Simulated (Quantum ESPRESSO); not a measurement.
Electric field gradients in K2LiInF6 (changed cell)

```xyz
10
Lattice="0.0000 4.1567 4.2827 4.1567 0.0000 4.2827 4.1567 4.1567 0.0000" Properties=species:S:1:pos:R:3 pbc="T T T"
K      6.2351     6.2351     6.4240
K      2.0784     2.0784     2.1413
Li     4.1567     4.1567     4.2827
In     0.0000     0.0000     0.0000
F      2.0970     4.1567     4.2827
F      6.2165     4.1567     4.2827
F      4.1567     2.0970     4.2827
F      4.1567     6.2165     4.2827
F      4.1567     4.1567     2.1043
F      4.1567     4.1567     6.4611
```
The cell was made here from a computed Materials Project entry: strained by +2 % along the cube axis and by -1 % across it, atoms relaxed (PBE without dispersion, pw.x of a modified build of Quantum ESPRESSO, symmetry kept). The parent is K2LiInF6 in Fm-3m; whether this form has been observed was not checked. Stability against distortions was not tested.

Computed: field gradients by a PBE PAW density (pw.x of Quantum ESPRESSO, JTH datasets) with the all-electron reconstruction of Petrilli and co-workers, 22.5 Ha, k-mesh 5×5×5 through Γ.

```json
[
 {"site": "K (atoms 1, 2)", "site symmetry": "-4m2", "Vzz (a.u.)": "under 0.02", "η_Q": "–", "∣C_Q∣ (MHz)": "under 0.27 (³⁹K)"},
 {"site": "Li (atom 3)", "site symmetry": "4/mmm", "Vzz (a.u.)": "under 0.02", "η_Q": "–", "∣C_Q∣ (MHz)": "under 0.19 (⁷Li)"},
 {"site": "In (atom 4)", "site symmetry": "4/mmm", "Vzz (a.u.)": "0.036", "η_Q": "0.00", "∣C_Q∣ (MHz)": "6.45 (¹¹⁵In)"},
 {"site": "F1 (atoms 5, 6, 7, 8)", "site symmetry": "m2m", "Vzz (a.u.)": "0.871", "η_Q": "0.04", "∣C_Q∣ (MHz)": "–"},
 {"site": "F2 (atoms 9, 10)", "site symmetry": "4mm", "Vzz (a.u.)": "0.851", "η_Q": "0.00", "∣C_Q∣ (MHz)": "–"}
]
```

Quadrupole moments taken as inputs (sizes, barn, from the tables of PySCF and pymatgen): ³⁹K 0.0585, ⁷Li 0.0401, ¹¹⁵In 0.77.

Principal values are ordered |Vxx| ≤ |Vyy| ≤ |Vzz|, η = (Vxx − Vyy)/Vzz, and C_Q = eQVzz/h is given by its size. Cores are frozen. Against all-electron runs on small test molecules, this scheme's |Vzz| missed by −17 % on In, −6 to +4 % (−29 % in KF) on F. Spin–orbit coupling is left out, a limit on In. Static lattice: thermal averaging is not included.
